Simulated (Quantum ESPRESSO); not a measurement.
Quantum ESPRESSO run on ZnTe (F-43m, 2 atoms in the cell): zone-centre phonon calculation.

Computed with LDA (PZ), GBRV 1.5 ultrasoft (LDA) pseudopotentials (plane waves; Quantum ESPRESSO).

```
ZnTe
1.0
    0.00000     3.04248     3.04248
    3.04248     0.00000     3.04248
    3.04248     3.04248     0.00000
Zn Te
1 1
Direct
  0.50000   0.50000   0.50000
  0.25000   0.25000   0.25000
```

Reference input (self-consistent single point, DFT, LDA (PZ), plane waves, GBRV 1.5 ultrasoft (LDA) pseudopotentials): ecutwfc = 50 Ry; ecutrho = 250 Ry; occupations = smearing; smearing = gauss; degauss = 0.00147 Ry; potentials = {Zn: zn_lda_v1.uspp.F.UPF, Te: te_lda_v1.uspp.F.UPF}; K_POINTS = automatic 6 6 6 0 0 0; conv_thr = 1e-11 Ry. This run's input differs from it in these lines:

```diff
@@ -15,5 +15,4 @@
    ecutrho = 250
-   occupations = 'smearing'
-   smearing = 'gauss'
-   degauss = 0.00147
+   occupations = 'fixed'
+   nbnd = 21
 /
```

Step 2 (ph.x):

```fortran
phonons at the zone centre
&inputph
   prefix = 'scf'
   outdir = './out'
   tr2_ph = 1.0d-14
   fildyn = 'dyn.G'
   epsil = .true.
/
0.0 0.0 0.0
```

Step 3 (dynmat.x):

```fortran
&input
   fildyn = 'dyn.G'
   asr = 'crystal'
/
```

The program printed (abridged):

Output of step 1:

```
     Self-consistent Calculation

     iteration #  1     ecut=    50.00 Ry     beta= 0.70

---- Real-time Memory Report at c_bands before calling an iterative solver
           123 MiB given to the printing process from OS
            38 MiB allocation reported by mallinfo(arena+hblkhd)
------------------

     Threshold (ethr) on eigenvalues was too large:
     Diagonalizing with lowered threshold

---- Real-time Memory Report at c_bands before calling an iterative solver
           140 MiB given to the printing process from OS
            43 MiB allocation reported by mallinfo(arena+hblkhd)
------------------

   [... lines left out ...]

---- Real-time Memory Report at c_bands before calling an iterative solver
           148 MiB given to the printing process from OS
            51 MiB allocation reported by mallinfo(arena+hblkhd)
------------------

     total energy              =    -487.83795768 Ry
     estimated scf accuracy    <          9.0E-11 Ry

     iteration #  9     ecut=    50.00 Ry     beta= 0.70

---- Real-time Memory Report at c_bands before calling an iterative solver
           148 MiB given to the printing process from OS
            52 MiB allocation reported by mallinfo(arena+hblkhd)
------------------
     End of self-consistent calculation

     highest occupied, lowest unoccupied level (ev):     5.8165    6.8953

!    total energy              =    -487.83795768 Ry
     estimated scf accuracy    <          9.7E-13 Ry

     convergence has been achieved in   9 iterations

     Forces acting on atoms (cartesian axes, Ry/au):

     atom    1 type  1   force =     0.00000000    0.00000000    0.00000000
     atom    2 type  2   force =     0.00000000    0.00000000    0.00000000

     Total force =     0.000000     Total SCF correction =     0.000000

          total   stress  (Ry/bohr**3)                   (kbar)     P=      -21.50
  -0.00014617   0.00000000   0.00000000          -21.50        0.00        0.00
   0.00000000  -0.00014617   0.00000000            0.00      -21.50        0.00
   0.00000000   0.00000000  -0.00014617            0.00        0.00      -21.50

   JOB DONE.
```

Output of step 2:

```
     Reading xml data from directory:

     ./out/scf.save/

     G-vector sticks info
     --------------------
     sticks:   dense  smooth     PW     G-vecs:    dense   smooth      PW
     Sum        1147     913    271                25509    18149    2975

     Reading collected, re-writing distributed wavefunctions in ./out/

     Number and degeneracy of irreps per q-point
       N         xq(1)         xq(2)         xq(3)   N irreps
       1   0.000000000   0.000000000   0.000000000       2
        3   3

     Calculation of q =    0.0000000   0.0000000   0.0000000

     phonons at the zone centre

     bravais-lattice index     =            0
     lattice parameter (alat)  =       8.1309  a.u.
     unit-cell volume          =     380.1089 (a.u.)^3
   [... lines left out ...]
     Q(r) pseudized with  6 coefficients,  rinner =    1.800   1.800   1.800
                                                       1.800   1.800

     Mode symmetry, T_d (-43m)  point group:

     Electric field:
     Dielectric constant
     Born effective charges as d Force / d E

     Atomic displacements:
     There are    2 irreducible representations

     Representation     1      3 modes -  To be done

     Representation     2      3 modes -  To be done

     Alpha used in Ewald sum =   2.4000
     Electric Fields Calculation

      iter #   1   av.it.:   9.7
      thresh= 1.000E-02 alpha_mix =  0.700 |ddv_scf|^2 =  1.893E-07

      iter #   2   av.it.:  17.9
      thresh= 4.351E-05 alpha_mix =  0.700 |ddv_scf|^2 =  1.037E-08

   [... 3 blocks of this kind left out ...]

      iter #   6   av.it.:  18.3
      thresh= 2.189E-08 alpha_mix =  0.700 |ddv_scf|^2 =  3.103E-16

     End of electric fields calculation
          Dielectric constant in cartesian axis

          (      12.088382258       0.000000000       0.000000000 )
          (       0.000000000      12.088382258       0.000000000 )
          (       0.000000000       0.000000000      12.088382258 )

          Effective charges (d Force / dE) in cartesian axis without acoustic sum rule applied (asr)

           atom    1  Zn    Mean Z*:        2.05793
      Ex  (        2.05793        0.00000        0.00000 )
      Ey  (        0.00000        2.05793        0.00000 )
      Ez  (        0.00000        0.00000        2.05793 )
           atom    2  Te    Mean Z*:       -2.36443
      Ex  (       -2.36443       -0.00000       -0.00000 )
      Ey  (       -0.00000       -2.36443       -0.00000 )
      Ez  (       -0.00000       -0.00000       -2.36443 )

          Effective charges Sum: Mean:       -0.30650
   [... lines left out ...]
     freq (    3) =       0.356597 [THz] =      11.894793 [cm-1]
     freq (    4) =       5.466343 [THz] =     182.337559 [cm-1]
     freq (    5) =       5.466343 [THz] =     182.337559 [cm-1]
     freq (    6) =       5.466343 [THz] =     182.337559 [cm-1]
 **************************************************************************

     Mode symmetry, T_d (-43m)  point group:

     freq (   1-   3) =         11.9  [cm-1]   --> T_2  G_15 P_4   I+R
     freq (   4-   6) =        182.3  [cm-1]   --> T_2  G_15 P_4   I+R
   JOB DONE.
```

Output of step 3:

```
     diagonalizing the dynamical matrix ...

 q =      0.00000000     0.00000000     0.00000000
 **************************************************************************
     freq (    1) =      -0.000000 [THz] =      -0.000003 [cm-1]
 (  0.301127   0.000000     0.519675   0.000000     0.373177   0.000000   )
 (  0.301127   0.000000     0.519675   0.000000     0.373177   0.000000   )
     freq (    2) =      -0.000000 [THz] =      -0.000002 [cm-1]
 (  0.496114   0.000000     0.070757   0.000000    -0.498863   0.000000   )
 (  0.496114   0.000000     0.070757   0.000000    -0.498863   0.000000   )
     freq (    3) =       0.000000 [THz] =       0.000001 [cm-1]
 ( -0.403972   0.000000     0.474269   0.000000    -0.334477   0.000000   )
 ( -0.403972   0.000000     0.474269   0.000000    -0.334477   0.000000   )
     freq (    4) =       5.438613 [THz] =     181.412619 [cm-1]
 (  0.889976   0.000000     0.000000   0.000000     0.000000   0.000000   )
 ( -0.456008   0.000000     0.000000   0.000000     0.000000   0.000000   )
     freq (    5) =       5.438613 [THz] =     181.412619 [cm-1]
 (  0.000000   0.000000    -0.000000   0.000000     0.889976   0.000000   )

     Polarizability (A^3 units)
     multiply by 0.212941 for Clausius-Mossotti correction
        49.701534    0.000000    0.000000
         0.000000   49.701534    0.000000
         0.000000    0.000000   49.701534

     IR activities are in (D/A)^2/amu units

# mode   [cm-1]    [THz]      IR
    1     -0.00   -0.0000    0.0000
    2     -0.00   -0.0000    0.0000
    3      0.00    0.0000    0.0000
    4    181.41    5.4386    2.6094
    5    181.41    5.4386    2.6094
    6    181.41    5.4386    2.6094

   JOB DONE.
```

The run converged in 9 iterations. 

Summary of the result:
* **Free energy E − TS**: -6637.3735 eV
* **Top of the valence band (on the code's own zero)**: 5.82 eV
* **Gap on the k-point mesh**: 1.08 eV
* **Pressure**: -2.15 GPa
* **Zone-centre frequencies (cm⁻¹; negative means imaginary)**: 0, 0, 0, 181, 181, 181
* **ε∞ at this k-point mesh, which may be far from converged in small-gap cells (xx, yy, zz)**: 12.1, 12.1, 12.1
* **Born charges at this mesh (mean of the diagonal, e)**: Zn 2.21, Te -2.21

The starting cell comes from a database of computed structures (which also holds hypothetical and non-ambient phases and stackings), without a prior relaxation at this level. Its lattice was rescaled by a random factor within 2.5 % of one. Spin-orbit coupling is off. The frequencies listed for the zone centre hold no LO-TO term.
